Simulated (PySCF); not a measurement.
Gas-phase reaction: WO₃ + O + H₂ = WO₂(OH)₂

Computed with PySCF (xtb for GFN2) and rigid-rotor harmonic-oscillator thermochemistry at 1 bar. † marks an energy on the PBE0/def2-TZVP geometry and frequencies; other levels use their own. Open shells (unrestricted): O (multiplicity 3, electronic degeneracy 9); the rest are closed-shell singlets. GFN2 has no spin-polarisation term. Spin-orbit splitting is ignored; it lowers the true energy and changes the entropy of O. W: scalar-relativistic def2 core potential, no spin-orbit coupling. No R ln 2 is added for the mirror-image form of WO₂(OH)₂. The harmonic model lacks anharmonicity and excited electronic states, which grow with temperature; levels with a mode under 35 cm⁻¹ are left out. Warning, point group unlike the PBE0 one: WO₂(OH)₂ (GFN2-xTB).

ΔH° and ΔS° at 298 K: BLYP/def2-TZVP† -788 kJ, -243 J/K; GFN2-xTB -1159 kJ, -241 J/K; M06-2X/def2-TZVP† -849 kJ, -243 J/K.

**Question.** With the heat capacities included, give log10 K (1 bar) at 800, 1000, 1400, 1600, 2000 K from BLYP/def2-TZVP†, GFN2-xTB, M06-2X/def2-TZVP†.

**Answer.** 
| T (K) | BLYP/def2-TZVP† | GFN2-xTB | M06-2X/def2-TZVP† |
|---|---|---|---|
| 800 | 38.7 | 63.1 | 42.7 |
| 1000 | 28.5 | 48.0 | 31.7 |
| 1400 | 16.8 | 30.8 | 19.1 |
| 1600 | 13.1 | 25.4 | 15.1 |
| 2000 | 8.1 | 17.9 | 9.7 |
